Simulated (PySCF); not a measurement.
Gas-phase reaction: 4 Al + 2 C3H7 (i-propyl) ⇌ 4 AlCH3 + C2H2 (acetylene)

Energies from PySCF, thermal terms from the rigid-rotor harmonic-oscillator model, ideal gas at 1 bar. † marks an energy on the PBE0/def2-TZVP geometry and frequencies; other levels use their own. MP2 freezes the core. 6-31G* has spherical d functions here. Open shells (unrestricted): Al (multiplicity 2, electronic degeneracy 6), C3H7 (i-propyl) (multiplicity 2); the rest are closed-shell singlets. Spin-orbit splitting is ignored; it lowers the true energy and changes the entropy of Al. B3LYP is the form with VWN-RPA correlation. AlCH3: computed as isolated molecules; such fragments, hydroxides, amides, oligomers or adducts are transient or little studied in the gas. MP2 isn't extrapolated to the basis-set limit; its ΔH°(298 K) is -494.6 kJ in def2-SVP and -560.8 kJ in def2-TZVPP. The harmonic model lacks anharmonicity and excited electronic states, which grow with temperature; levels with a mode under 35 cm⁻¹ are left out. Internal rotation in C3H7 (i-propyl) is treated as a harmonic vibration of one conformer, which makes the entropy rough.

ΔH° and ΔS° at 298 K: B3LYP/6-31G* -440 kJ, -85 J/K; MP2/def2-TZVPP† -561 kJ, -86 J/K; PBE/def2-TZVP† -501 kJ, -86 J/K; PBE0/def2-QZVP† -468 kJ, -86 J/K; PBE0/def2-SVP† -435 kJ, -86 J/K; PBE0/def2-TZVP -464 kJ, -86 J/K.

Problem. With the heat capacities included, give log10 K (1 bar) at 500, 600, 1200, 1600, 2000 K from B3LYP/6-31G*, MP2/def2-TZVPP†, PBE/def2-TZVP†, PBE0/def2-QZVP†, PBE0/def2-SVP†, PBE0/def2-TZVP.

Solution. 
```
T (K)  B3LYP/6-31G*  MP2/def2-TZVPP†  PBE/def2-TZVP†  PBE0/def2-QZVP†  PBE0/def2-SVP†  PBE0/def2-TZVP
-----  ------------  ---------------  --------------  ---------------  --------------  --------------
500            41.6             54.2            47.9             44.5            41.0            44.1
600            34.0             44.5            39.2             36.4            33.5            36.0
1200           14.9             20.1            17.5             16.1            14.6            15.9
1600           10.0             13.9            11.9             10.9             9.8            10.8
2000            7.1             10.1             8.6              7.7             6.9             7.6
```
